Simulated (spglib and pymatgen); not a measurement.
Er2Co12Ni5 in P6₃/mmc

```cif
data_Co24Er4Ni10
_chemical_formula_sum 'Er4 Co24 Ni10'
_space_group_name_H-M_alt 'P63/mmc'
_space_group_IT_number 194
_space_group_name_Hall '-P 6c 2c'
_cell_length_a 8.28614
_cell_length_b 8.28614
_cell_length_c 8.04853
_cell_angle_alpha 90.000
_cell_angle_beta 90.000
_cell_angle_gamma 120.000
loop_
_atom_site_label
_atom_site_type_symbol
_atom_site_symmetry_multiplicity
_atom_site_Wyckoff_symbol
_atom_site_fract_x
_atom_site_fract_y
_atom_site_fract_z
_atom_site_occupancy
Er1 Er 2 b 0.00000 0.00000 0.25000 1
Er2 Er 2 d 0.66667 0.33333 0.25000 1
Co1 Co 12 j 0.04860 0.37524 0.25000 1
Co2 Co 12 k 0.32464 0.16232 0.02423 1
Ni1 Ni 4 f 0.33333 0.66667 0.09885 1
Ni2 Ni 6 g 0.50000 0.50000 0.50000 1
```

Q: What layers does a cut along (001) meet, and what is the surface unit cell?

A: Surface mesh 8.286 Å × 8.286 Å, angle 120.0°, area 59.46 Å². The stacking repeats (up to a lateral shift) every 8.049 Å. Layers (atoms within 0.1 Å grouped), per mesh:

```json
[
 {"layer": "1", "height (Å)": "0.00", "atoms": "Co6 Er2", "gap to next (Å)": "1.22"},
 {"layer": "2", "height (Å)": "1.22", "atoms": "Ni", "gap to next (Å)": "0.60"},
 {"layer": "3", "height (Å)": "1.82", "atoms": "Co3", "gap to next (Å)": "0.20"},
 {"layer": "4", "height (Å)": "2.01", "atoms": "Ni3", "gap to next (Å)": "0.20"},
 {"layer": "5", "height (Å)": "2.21", "atoms": "Co3", "gap to next (Å)": "0.60"},
 {"layer": "6", "height (Å)": "2.81", "atoms": "Ni", "gap to next (Å)": "1.22"},
 {"layer": "7", "height (Å)": "4.02", "atoms": "Co6 Er2", "gap to next (Å)": "1.22"},
 {"layer": "8", "height (Å)": "5.24", "atoms": "Ni", "gap to next (Å)": "0.60"},
 {"layer": "9", "height (Å)": "5.84", "atoms": "Co3", "gap to next (Å)": "0.20"},
 {"layer": "10", "height (Å)": "6.04", "atoms": "Ni3", "gap to next (Å)": "0.20"},
 {"layer": "11", "height (Å)": "6.23", "atoms": "Co3", "gap to next (Å)": "0.60"},
 {"layer": "12", "height (Å)": "6.83", "atoms": "Ni", "gap to next (Å)": "1.22"}
]
```

Structure: Materials Project mp-1203663, relaxed with DFT. Worked out with spglib and pymatgen to 0.01 Å.
